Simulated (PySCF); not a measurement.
From computed data to an observable: chemical shift, span and skew from a shielding tensor

C2H3BF2O, SMILES B1(F)OC[C@H]1F. Atoms are numbered in the order given.

```xyz
9

F      2.0003    -0.2677     0.3568
B      0.7274    -0.3164     0.0327
O     -0.0659    -1.4199     0.0555
C     -1.2373    -0.6155    -0.3143
C     -0.4159     0.6821    -0.4737
F     -0.7962     1.7219     0.3476
H     -1.7104    -1.0228    -1.2205
H     -1.9583    -0.5678     0.5152
H     -0.3583     1.0444    -1.5135
```

Geometry: B3LYP-D3(BJ)/def2-SVP. The structure was generated by enumeration; whether it is a known compound was not checked.

GIAO shieldings from PBE/pcSseg-1 (PySCF), non-relativistic, no solvent. The symmetric part of the tensor of C5 has the principal values 48.2, 84.6, 142.2 ppm. The same nucleus in TMS has σ = 182.0 ppm at this level (PySCF, at its B3LYP-D3(BJ)/def2-TZVP geometry).

Task: Work out the isotropic shielding, the ¹³C shift against TMS, the span and the skew.

Result: 
σ(iso) = (σ11 + σ22 + σ33)/3 = 91.7 ppm. δ = σ(ref) − σ(iso) = 182.0 − (91.7) = 90.3 ppm.
Span Ω = σ33 − σ11 = 94.0 ppm. Skew κ = 3(σ(iso) − σ22)/Ω = 0.23. Tumbling in solution averages the tensor to δ; in a static solid the shielding alone would spread this spin-1/2 line over Ω.
